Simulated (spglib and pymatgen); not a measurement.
```yaml
crystal:
  lattice:
    - [3.55923, 0.00000, 0.00000]
    - [0.00000, 3.55923, 0.00000]
    - [0.00000, 0.00000, 8.70830]
  atoms:
    - { symbol: Hf, position: [0.00000, 0.50000, 0.75644] }
    - { symbol: Hf, position: [0.50000, 0.00000, 0.24356] }
    - { symbol: Si, position: [0.00000, 0.00000, 0.00000] }
    - { symbol: Si, position: [0.50000, 0.50000, 0.00000] }
    - { symbol: Se, position: [0.50000, 0.00000, 0.63248] }
    - { symbol: Se, position: [0.00000, 0.50000, 0.36752] }
```

Find the space group, the conventional cell and the occupied Wyckoff positions.

Tetragonal, point group 4/mmm, Pearson symbol tP6; the primitive cell holds 6 atoms. Sites, in one of the equivalent choices of origin:

Space group P4/nmm, origin choice 1 (No. 129); a = b = 3.559 Å, c = 8.708 Å, α = β = γ = 90.00°

| atom | site | symmetry | x | y | z |
|---|---|---|---|---|---|
| Hf | 2c | 4mm | 0.5000 | 0.0000 | 0.2436 |
| Si | 2a | -4m2 | 0.0000 | 0.0000 | 0.0000 |
| Se | 2c | 4mm | 0.0000 | 0.5000 | 0.3675 |

Coordinates from mp-13962 of the Materials Project (computed, not measured). (spglib and pymatgen; tolerance 0.01 Å.)
